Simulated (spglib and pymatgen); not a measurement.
# TmSb(PbO₃)₂ in R-3

```cif
data_O18Pb6Sb3Tm3
_chemical_formula_sum 'Tm3 Sb3 Pb6 O18'
_space_group_name_H-M_alt 'R-3 :H'
_space_group_IT_number 148
_space_group_name_Hall '-R 3'
_cell_length_a 5.90646
_cell_length_b 5.90646
_cell_length_c 14.33229
_cell_angle_alpha 90.000
_cell_angle_beta 90.000
_cell_angle_gamma 120.000
loop_
_atom_site_label
_atom_site_type_symbol
_atom_site_symmetry_multiplicity
_atom_site_Wyckoff_symbol
_atom_site_fract_x
_atom_site_fract_y
_atom_site_fract_z
_atom_site_occupancy
Tm1 Tm 3 a 0.00000 0.00000 0.00000 1
Sb1 Sb 3 b 0.00000 0.00000 0.50000 1
Pb1 Pb 6 c 0.00000 0.00000 0.25035 1
O1 O 18 f 0.23973 0.35175 0.08647 1
```

**Question.** State what symmetry allows for the dielectric, piezoelectric and elastic tensors.

**Answer.** 
```
Quantity                                                                                                              Value
------------------------  -------------------------------------------------------------------------------------------------
Point group                                                                                                              -3
Centre of inversion                                                                                                     yes
Chiral (Sohncke) group                                                                                                   no
Spontaneous polarisation                                                                                          forbidden
Dielectric tensor                                                                     2 independent; non-zero ε11, ε22, ε33
Piezoelectric tensor                                                                                               all zero
Elastic tensor            7 independent; non-zero C11, C12, C13, C14, C15, C22, C23, C24, C25, C33, C44, C46, C55, C56, C66
```

(Cartesian frame: a along x, b in the xy plane; Voigt indices.)

The structure is the DFT-relaxed one (GGA, GGA+U or r2SCAN) of Materials Project entry mp-1080812. Worked out with spglib and pymatgen to 0.01 Å.
